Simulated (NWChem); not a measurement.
C4H4F2; SMILES FC(C)(C#C)F

Results from NWChem. The geometry was optimised at PBE-D3(BJ)/def2-SVP. Solvent water, SMD (1 M gas to 1 M solution), gas-phase geometry.

Problem. Order these runs by computing time, cheapest first, and give rough ratios: M06-2X/def2-SVP; M06-2X/def2-TZVP; M06-2X/STO-3G.

Solution. M06-2X/STO-3G (1), M06-2X/def2-SVP (5), M06-2X/def2-TZVP (20). Ratios are rough, from one shared machine; the cheapest took around 6 core-seconds (rough). What differs between the cheapest and the dearest: solvation free energy (kcal/mol) 2.7 → -1.2; dipole in solution (D) 1.46 → 3.26.
